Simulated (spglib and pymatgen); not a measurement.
Space group P6₃/mmc (No. 194); a = 5.330 Å, b = 5.330 Å, c = 4.281 Å, α = 90.00°, β = 90.00°, γ = 120.00°

```
atom  site  symmetry       x       y       z
----  ----  --------  ------  ------  ------
Co      2d      -6m2  0.6667  0.3333  0.2500
Tc      6h       mm2  0.1670  0.3339  0.2500
```

### Question
Which reflections appear in the electron diffraction pattern down [101]?

### Answer
one of each Friedel pair, out to 0.88 1/Å (kinematic intensities, thin crystal, no double diffraction; above 0.5 % of the strongest):

```json
[
 {"hkl": "010", "g (1/Å)": "0.217", "d (Å)": "4.616", "I (%)": "2.3"},
 {"hkl": "1 0 -1", "g (1/Å)": "0.319", "d (Å)": "3.139", "I (%)": "4.7"},
 {"hkl": "1 -1 -1", "g (1/Å)": "0.319", "d (Å)": "3.139", "I (%)": "4.7"},
 {"hkl": "020", "g (1/Å)": "0.433", "d (Å)": "2.308", "I (%)": "100"},
 {"hkl": "2 -1 -2", "g (1/Å)": "0.599", "d (Å)": "1.669", "I (%)": "1.8"},
 {"hkl": "1 2 -1", "g (1/Å)": "0.619", "d (Å)": "1.616", "I (%)": "1.1"},
 {"hkl": "1 -3 -1", "g (1/Å)": "0.619", "d (Å)": "1.616", "I (%)": "1.1"},
 {"hkl": "2 0 -2", "g (1/Å)": "0.637", "d (Å)": "1.569", "I (%)": "47"},
 {"hkl": "2 -2 -2", "g (1/Å)": "0.637", "d (Å)": "1.569", "I (%)": "47"},
 {"hkl": "030", "g (1/Å)": "0.650", "d (Å)": "1.539", "I (%)": "1.4"},
 {"hkl": "1 3 -1", "g (1/Å)": "0.815", "d (Å)": "1.227", "I (%)": "0.6"},
 {"hkl": "1 -4 -1", "g (1/Å)": "0.815", "d (Å)": "1.227", "I (%)": "0.6"},
 {"hkl": "040", "g (1/Å)": "0.867", "d (Å)": "1.154", "I (%)": "23"},
 {"hkl": "2 2 -2", "g (1/Å)": "0.884", "d (Å)": "1.131", "I (%)": "88"},
 {"hkl": "2 -4 -2", "g (1/Å)": "0.884", "d (Å)": "1.131", "I (%)": "88"}
]
```

Structure: Materials Project mp-865733, relaxed with DFT. (spglib and pymatgen; tolerance 0.01 Å.)
